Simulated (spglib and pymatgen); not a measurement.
## Sr2MoO4 in I4/mmm

Space group I4/mmm (No. 139); a = b = 3.894 Å, c = 12.967 Å, α = β = γ = 90.00°

```csv
atom,site,symmetry,x,y,z
Sr,4e,4mm,0.0000,0.0000,0.3511
Mo,2a,4/mmm,0.0000,0.0000,0.0000
O,4c,mmm.,0.0000,0.5000,0.0000
O,4e,4mm,0.0000,0.0000,0.1632
```

In the conventional cell, repeated periodically, the O atom at (0.0000, 0.0000, 0.1632) of the first cell is replaced by Sc; no atom relaxes.

Task: What space group results, and how do the sites split?

Result: Tetragonal, point group 4mm (order 8, from 16), Pearson symbol tP14. Geometry alone; nothing is said of energy. Sites in one of the equivalent settings:

Space group P4mm (No. 99); a = b = 3.8936 Å, c = 12.9674 Å, α = β = γ = 90.00°

```csv
atom,site,symmetry,x,y,z
Sr,1a,4mm,0.0000,0.0000,0.3511
Sr,1b,4mm,0.5000,0.5000,0.1489
Mo,1a,4mm,0.0000,0.0000,0.0000
O,2c,2mm.,0.0000,0.5000,0.0000
O,1b,4mm,0.5000,0.5000,0.3368
Sc,1a,4mm,0.0000,0.0000,0.1632
Sr,1b,4mm,0.5000,0.5000,0.8511
Sr,1a,4mm,0.0000,0.0000,0.6489
Mo,1b,4mm,0.5000,0.5000,0.5000
O,2c,2mm.,0.0000,0.5000,0.5000
O,1a,4mm,0.0000,0.0000,0.8368
O,1b,4mm,0.5000,0.5000,0.6632
```

Coordinates from mp-19237 of the Materials Project (computed, not measured). By spglib and pymatgen, symprec 0.01 Å.
